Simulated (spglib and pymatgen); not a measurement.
**Pd: a form to analyse**

```cif
data_Pd2
_chemical_formula_sum 'Pd2'
_space_group_name_H-M_alt 'P63/mmc'
_space_group_IT_number 194
_space_group_name_Hall '-P 6c 2c'
_cell_length_a 2.78367
_cell_length_b 2.78367
_cell_length_c 4.62889
_cell_angle_alpha 90.000
_cell_angle_beta 90.000
_cell_angle_gamma 120.000
loop_
_atom_site_label
_atom_site_type_symbol
_atom_site_symmetry_multiplicity
_atom_site_Wyckoff_symbol
_atom_site_fract_x
_atom_site_fract_y
_atom_site_fract_z
_atom_site_occupancy
Pd1 Pd 2 c 0.33333 0.66667 0.25000 1
```

Q: List the strongest reflections for neutron radiation (λ = 1.5401 Å).

A: Simulated powder pattern, neutron, λ = 1.5401 Å (kinematic, ideal powder, no thermal factors, coherent scattering alone; the 30 strongest lines at most, above 1 %, up to 2θ = 90°):

| 2θ (°) | I/Imax (%) | hkl |
|---|---|---|
| 37.26 | 21 | (1 0 -1 0) |
| 38.87 | 26 | (0002) |
| 42.22 | 100 | (1 0 -1 1) |
| 54.93 | 21 | (1 0 -1 2) |
| 67.18 | 32 | (1 1 -2 0) |
| 72.68 | 43 | (1 0 -1 3) |
| 79.41 | 6.4 | (2 0 -2 0) |
| 80.42 | 51 | (1 1 -2 2) |
| 82.62 | 37 | (2 0 -2 1) |
| 83.43 | 8.1 | (0004) |

Coordinates from mp-2646997 of the Materials Project (computed, not measured). Analysis: spglib and pymatgen, 0.01 Å.
